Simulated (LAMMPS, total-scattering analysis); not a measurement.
**The surroundings of Cu by a first difference**

Two samples of Cu10Zr90 (Cu 10.0, Zr 90.0 atom %; 300 K, zero pressure; ρ₀ = 0.0445 Å⁻³) differ only in the isotope of Cu: 65Cu (b = 10.204 fm) and 63Cu (b = 6.477 fm). Other lengths: Zr 7.16 fm. The data are simulated by classical molecular dynamics (LAMMPS) with the Finnis-Sinclair Cu-Zr potential (Mendelev, file CuZr_mm.eam.fs of the LAMMPS distribution). The average runs over 8.0 ps of 600 atoms. It is rigid on the time of the run, a glass quenched from the melt; how it was made: 600 atoms placed at random at 6.17 g/cm^3, melted at 2870 K for 8 ps, cooled at 100 K/ps. The partials come from the cell's reciprocal vectors below 4 Å⁻¹ and from g(r) above; absorption, incoherent and inelastic scattering are left out. F(Q) = Σ ci cj bi bj (Sij − 1), in barn per steradian and atom:

```
Q (Å⁻¹)    65Cu    63Cu  difference
    0.6  -0.532  -0.496      -0.036
    0.9  -0.531  -0.495      -0.035
    1.2  -0.527  -0.494      -0.033
    1.5  -0.533  -0.494      -0.039
    1.8  -0.529  -0.482      -0.047
    2.1  -0.438  -0.371      -0.067
    2.4   1.104   1.092       0.012
    2.7   0.324   0.254       0.071
    3.0  -0.195  -0.218       0.022
    3.3  -0.274  -0.269      -0.005
    3.6  -0.269  -0.242      -0.027
    3.9  -0.127  -0.105      -0.022
    4.2   0.132   0.153      -0.021
    4.5   0.258   0.245       0.013
    4.8   0.143   0.118       0.025
    5.1  -0.066  -0.078       0.012
    5.4  -0.151  -0.156       0.005
    5.7  -0.113  -0.107      -0.005
    6.0   0.006   0.023      -0.016
    6.3   0.095   0.108      -0.013
    6.6   0.057   0.054       0.003
    6.9   0.019   0.009       0.010
    7.2  -0.022  -0.029       0.007
    7.5  -0.052  -0.057       0.005
    7.8  -0.026  -0.026       0.000
    8.1   0.013   0.019      -0.006
    8.4   0.026   0.033      -0.007
    8.7   0.018   0.020      -0.002
    9.0  -0.001  -0.004       0.003
    9.3  -0.011  -0.015       0.005
    9.6  -0.015  -0.017       0.002
    9.9  -0.006  -0.006       0.001
   10.2   0.010   0.010      -0.001
   10.5   0.010   0.014      -0.003
   10.8  -0.001   0.002      -0.003
```

The first difference in real space, ΔG(r), in barn (from the pair functions, so without the broadening of a finite Q range):

| r (Å) | first difference G(r) |
| --- | --- |
| 1.86 | -0.054 |
| 1.94 | -0.054 |
| 2.02 | -0.054 |
| 2.10 | -0.054 |
| 2.18 | -0.054 |
| 2.26 | -0.053 |
| 2.34 | -0.045 |
| 2.42 | -0.043 |
| 2.50 | -0.030 |
| 2.58 | 0.008 |
| 2.66 | 0.081 |
| 2.74 | 0.161 |
| 2.82 | 0.180 |
| 2.90 | 0.160 |
| 2.98 | 0.111 |
| 3.06 | 0.064 |
| 3.14 | 0.029 |
| 3.22 | -0.007 |
| 3.30 | -0.023 |
| 3.38 | -0.030 |
| 3.46 | -0.034 |
| 3.54 | -0.040 |
| 3.62 | -0.039 |
| 3.70 | -0.040 |
| 3.78 | -0.039 |
| 3.86 | -0.035 |
| 3.94 | -0.031 |
| 4.02 | -0.034 |
| 4.10 | -0.031 |
| 4.18 | -0.026 |
| 4.26 | -0.021 |
| 4.34 | -0.016 |
| 4.42 | -0.012 |
| 4.50 | -0.012 |
| 4.58 | -0.005 |
| 4.66 | 0.002 |
| 4.74 | 0.005 |
| 4.82 | 0.010 |
| 4.90 | 0.009 |
| 4.98 | 0.019 |
| 5.06 | 0.024 |

**Question.** Which pairs survive in the difference, and what is the first shell of Cu?

Pairs without Cu cancel. ΔG(r) = Σ W [g(r) − 1] with W = 2 c(Cu) c(j) b(j) Δb, and c(Cu)² (b₁² − b₂²) for Cu–Cu: Cu–Cu 0.0062, Cu–Zr 0.0480 barn. At small r, ΔG → −ΣW = -0.054; in this finite cell the Cu–Cu term carries (N − 1)/N with N = 60 atoms of Cu, which gives -0.054.

The first feature holds Cu–Cu (2.46 Å, 0.6 neighbours by the coordinates) and Cu–Zr (2.79 Å, 9.5 neighbours by the coordinates) together, so its area gives only their weighted sum.

Shells of Cu from the coordinates: Cu–Cu at 2.46 Å, 0.6 neighbours to 3.52 Å; Cu–Zr at 2.79 Å, 9.5 neighbours to 3.66 Å (first peaks with a usable minimum only).

Run time: 33 s on 1 thread of Arm Neoverse V2, shared host (LAMMPS, dynamics of 24431 steps in all, Zr9Cu, 600 atoms).

[Logs are printed without paths, hosts, clocks, repeated set-up lines and the standing remarks that a program may print on its own settings, such as how far it seeks lower states.]
